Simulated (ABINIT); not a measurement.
ABINIT 10.0.3, DFT, PBE, plane waves, JTH v2.0 PBE PAW: LiB, atoms displaced (from the phase in space group 194, mp-1001835), 4 atoms. Basis and mesh were picked for this test and aren't claimed converged.

```json
{
  "cell": "4.01, 4.01, 3.10 Å; 90, 90, 120°",
  "distance_to_the_nearest_atom": "1.54 to 2.29 Å",
  "task": "scf",
  "ecut": "15 Ha",
  "pawecutdg": "30 Ha",
  "nband": "8",
  "k mesh (ngkpt)": "4×4×6",
  "shiftk": "0×0×0",
  "nstep": "100",
  "tolvrs": "1e-09",
  "occopt": "7",
  "tsmear": "0.002 Ha",
  "diemac": "12",
  "prtwf": "0",
  "prtden": "0",
  "iscf": "17 (default)",
  "npulayit": "7 (default)",
  "diemix": "0.7 (default)",
  "dielng": "1.07748 (default)",
  "kptopt": "1 (default)",
  "k-points after symmetry": "52",
  "bands": "8",
  "symmetry_operations": "1"
}
```

Settings of this run: paral_kgb = 1, np_spkpt = 2, npband = 1, npfft = 1, bandpp = 8, wfoptalg = 111, nline = 8, istwfk = *1, nbdbuf = 0, rmm_diis = 0, tolrde = 0.005; 2 ranks.

| iteration | deltaE (Ha) | residm | nres2 |
|---|---|---|---|
| 1 | -2.086E+01 | 8.807E-03 | 7.004E+00 |
| 2 | 7.313E-02 | 1.961E-03 | 4.126E-01 |
| 3 | 2.702E-03 | 1.876E-03 | 6.324E-02 |
| 4 | -2.131E-04 | 1.446E-03 | 1.763E-02 |
| 5 | 3.351E-05 | 1.296E-03 | 3.501E-04 |
| 6 | -3.273E-05 | 1.069E-03 | 4.122E-04 |
| 7 | -1.455E-05 | 8.844E-04 | 4.838E-05 |
| 8 | -1.025E-05 | 7.637E-04 | 5.733E-05 |
| 9 | -7.075E-06 | 6.583E-04 | 5.605E-06 |
| 10 | -5.607E-06 | 5.924E-04 | 2.061E-05 |
| 11 | -4.428E-06 | 5.538E-04 | 3.379E-06 |
| 12 | -3.698E-06 | 5.126E-04 | 1.406E-05 |
| 13 | -3.140E-06 | 4.817E-04 | 1.073E-05 |
| 14 | -2.610E-06 | 4.483E-04 | 1.274E-05 |
| … | … | … | … |
| 51 | -8.943E-08 | 1.428E-04 | 2.618E-05 |
| 52 | -1.290E-07 | 1.408E-04 | 3.045E-05 |
| 53 | -8.811E-08 | 1.401E-04 | 2.365E-05 |
| 54 | -1.186E-07 | 1.383E-04 | 3.035E-05 |
| 55 | 3.033E-09 | 1.376E-04 | 1.354E-05 |
| 56 | -9.978E-08 | 1.358E-04 | 1.775E-05 |
| 57 | 4.814E-08 | 1.353E-04 | 3.198E-08 |
| 58 | -9.225E-08 | 1.336E-04 | 3.449E-07 |
| … | … | … | … |
| 93 | -2.330E-08 | 1.043E-04 | 1.894E-07 |
| 94 | -4.535E-08 | 1.035E-04 | 1.889E-06 |
| 95 | -1.150E-08 | 1.030E-04 | 1.671E-07 |
| 96 | -2.630E-08 | 1.022E-04 | 2.103E-07 |
| 97 | -2.837E-08 | 1.017E-04 | 5.818E-07 |
| 98 | -2.259E-08 | 1.010E-04 | 2.414E-07 |
| 99 | -2.689E-08 | 1.005E-04 | 1.636E-06 |
| 100 | -1.950E-08 | 9.981E-05 | 3.726E-07 |

It was not converged within nstep = 100 iterations.

Q: What should be changed so that self-consistency is reached?

A: Several could match; the one computed here: wfoptalg = 114, istwfk = set by the k-point (default) (9 SCF iterations), all else kept. Counts are of single runs.
